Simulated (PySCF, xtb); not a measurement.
C3H7BO2, SMILES B1(OCC1)OC. The values are those of a single conformer.

Harmonic wavenumbers (cm⁻¹) from xtb 6.7.1 with GFN2-xTB at its own minimum, in rising order: 74, 136, 168, 202, 376, 441, 576, 769, 849, 902, 1013, 1024, 1065, 1111, 1126, 1132, 1153, 1161, 1166, 1267, 1373, 1426, 1451, 1469, 1473, 1477, 2948, 2958, 2963, 2964, 2974, 3019, 3024.

Problem. What does B3LYP-D3(BJ)/def2-SVP (PySCF) give at its own minimum? (An estimate is asked for; the answer gives what the named calculation found.)

Solution. 78, 123, 188, 192, 412, 459, 589, 780, 835, 937, 959, 981, 1079, 1135, 1167, 1170, 1186, 1193, 1222, 1362, 1415, 1446, 1471, 1480, 1495, 1575, 3015, 3045, 3077, 3102, 3105, 3106, 3135. Paired by order, the mean absolute difference is 47 cm⁻¹ and the zero-point energies are 64.7 and 66.5 kcal/mol.
